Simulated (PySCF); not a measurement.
A structure optimised at PBE-D3(BJ)/def2-SVP, used in a PySCF frequency run:

```
C
C 1 1.3498
H 2 1.0979 1 120.81
H 2 1.0980 3 119.52 1 180.00
C 1 1.4762 2 125.96 3 180.00
C 5 1.3498 1 125.96 2 180.00
H 6 1.0979 5 120.81 1 180.00
H 6 1.0980 7 119.52 5 180.00
Cl 1 1.7561 2 119.07 3 0.00
Cl 5 1.7561 6 119.07 7 0.00
```

Question: Write its SMILES, formula and point group.

Answer: C=C(Cl)C(=C)Cl, C₄H₄Cl₂, C2h

Question: What are its rotational constants (standard atomic weights)?

Answer: 4.4933, 1.4543, 1.0987 GHz
